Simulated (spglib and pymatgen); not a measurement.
A powder of Sr2CuO4 is tetragonal.

Simulated powder pattern, Cu Kα, λ = 1.54184 Å (kinematic, ideal powder, no thermal factors, no anomalous dispersion; the 18 strongest lines at most, above 1 %, up to 2θ = 90°):

| 2θ (°) | I/Imax (%) |
|---|---|
| 14.43 | 15 |
| 31.91 | 100 |
| 32.89 | 76 |
| 43.72 | 17 |
| 44.26 | 14 |
| 44.47 | 23 |
| 47.20 | 42 |
| 56.23 | 14 |
| 58.11 | 37 |
| 66.28 | 9.2 |
| 66.70 | 14 |
| 68.97 | 12 |
| 70.42 | 7.1 |
| 78.01 | 7.9 |
| 78.54 | 11 |
| 79.93 | 8.3 |
| 85.70 | 6.9 |
| 85.84 | 6.1 |

### Question
What lattice and cell parameters give these lines?

### Answer
Centring I, a = b = 3.851 Å, c = 12.278 Å, α = β = γ = 90.00°. Lines: 14.43° (002), 31.91° (103), 32.89° (110), 43.72° (105), 44.26° (006), 44.47° (114), 47.20° (200), 56.23° (116), 58.11° (213), 66.28° (215), 66.70° (206), 68.97° (220), 70.42° (118), 78.01° (303), 78.54° (310), 79.93° (208), 85.70° (226), 85.84° (314). The structure behind the pattern has space group I4/mmm (No. 139); the lines alone need not fix it.

Coordinates from mp-754322 of the Materials Project (computed, not measured). (spglib and pymatgen; tolerance 0.01 Å.)
